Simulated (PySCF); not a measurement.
Gas-phase reaction: SnH2 + Cl → SnHCl + H

Method: PySCF energies (xtb for GFN2) plus ideal-gas RRHO corrections (1 bar). † marks an energy on the PBE0/def2-TZVP geometry and frequencies; other levels use their own. MP2 and CCSD(T) freeze the core. Open shells (unrestricted): Cl (multiplicity 2, electronic degeneracy 6), H (multiplicity 2); the rest are closed-shell singlets. GFN2 has no spin-polarisation term. Spin-orbit splitting is ignored; it lowers the true energy and changes the entropy of Cl. Sn: scalar-relativistic def2 core potential, no spin-orbit coupling. SnH2, SnHCl: computed as isolated molecules; such fragments, hydroxides, amides, oligomers or adducts are transient or little studied in the gas. MP2 isn't extrapolated to the basis-set limit; its ΔH°(298 K) is -118.2 kJ in def2-SVP and -142.5 kJ in def2-TZVPP. CCSD(T) isn't extrapolated to the basis-set limit; its ΔH°(298 K) is -90.9 kJ in def2-SVP and -107.3 kJ in def2-TZVPP. The harmonic model lacks anharmonicity and excited electronic states, which grow with temperature; levels with a mode under 35 cm⁻¹ are left out.

| level | ΔE electronic, kJ | ΔH°(298 K), kJ | ΔS°(298 K), J/K | ΔG°(1200 K), kJ |
|---|---|---|---|---|
| CCSD(T)/def2-TZVPP† | -99 | -107 | -9 | -102 |
| GFN2-xTB | -74 | -82 | -7 | -79 |
| MP2/def2-SVP† | -110 | -118 | -9 | -113 |
| MP2/def2-TZVPP† | -134 | -142 | -9 | -137 |
| PBE/def2-SVP | -130 | -138 | -9 | -133 |
| PBE0/def2-SVP† | -117 | -126 | -9 | -120 |
| ωB97M-V/def2-TZVP† | -116 | -125 | -9 | -119 |
ΔH° is lowest at MP2/def2-TZVPP† and highest at GFN2-xTB. No reference value is set beside these.
